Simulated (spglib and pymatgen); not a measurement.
Simulated powder pattern, Fe Kα, λ = 1.93735 Å (kinematic, ideal powder, no thermal factors, no anomalous dispersion; the 14 strongest lines at most, above 1 %, up to 2θ = 90°):

| 2θ (°) | I/Imax (%) |
|---|---|
| 22.77 | 37 |
| 23.97 | 52 |
| 29.70 | 100 |
| 34.56 | 94 |
| 34.96 | 83 |
| 37.38 | 59 |
| 38.12 | 77 |
| 42.14 | 50 |
| 42.84 | 40 |
| 45.86 | 35 |
| 46.83 | 75 |
| 49.98 | 50 |
| 64.57 | 41 |
| 81.79 | 32 |

Problem. To which candidate does the pattern belong?
A) FeP3H5NO10, C2/c (No. 15), a = 12.2137 Å, b = 8.5509 Å, c = 9.4656 Å, α = γ = 90.00°, β = 112.30°
B) KPHNO2, R-3, hexagonal axes (No. 148), a = b = 12.8986 Å, c = 10.2662 Å, α = β = 90.00°, γ = 120.00°
C) LiPH3NO3, P-1 (No. 2), a = 5.0783 Å, b = 8.6043 Å, c = 8.9953 Å, α = 100.74°, β = 103.80°, γ = 94.62°
D) K2CoP4H8O16, P-1 (No. 2), a = 6.8006 Å, b = 7.3125 Å, c = 7.4696 Å, α = 80.11°, β = 72.53°, γ = 83.34°

Solution. B, KPHNO2, R-3, hexagonal axes (No. 148), a = b = 12.8986 Å, c = 10.2662 Å, α = β = 90.00°, γ = 120.00°

Other candidates: FeP3H5NO10, DFT-relaxed, Materials Project mp-696483; K2CoP4H8O16, DFT-relaxed, Materials Project mp-1195899; LiPH3NO3, DFT-relaxed, Materials Project mp-1203183.

The structure is the DFT-relaxed one (GGA, GGA+U or r2SCAN) of Materials Project entry mp-23942. Worked out with spglib and pymatgen to 0.01 Å.
